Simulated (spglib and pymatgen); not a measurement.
K3Nd(AsS4)2: monoclinic, a = 10.6253 Å, b = 19.3633 Å, c = 9.1015 Å, α = 90.00°, β = 117.65°, γ = 90.00°.

Problem. Compute d for (0 1 -1) and (021) and their interplanar angle.

Solution. d(0 1 -1) = 7.443 Å, d(021) = 6.195 Å, angle between normals 117.6°; both lie in the zone [100].

Problem. Compute d for (013) and (3 -2 1) and their interplanar angle.

Solution. d(013) = 2.662 Å, d(3 -2 1) = 2.467 Å, angle between normals 51.0°; both lie in the zone [7 9 -3].

Problem. Compute d for (0 -2 3) and (0 2 -1) and their interplanar angle.

Solution. d(0 -2 3) = 2.590 Å, d(0 2 -1) = 6.195 Å, angle between normals 155.7°; both lie in the zone [-1 0 0].

Structure: Materials Project mp-559059, relaxed with DFT. (spglib and pymatgen; tolerance 0.01 Å.)
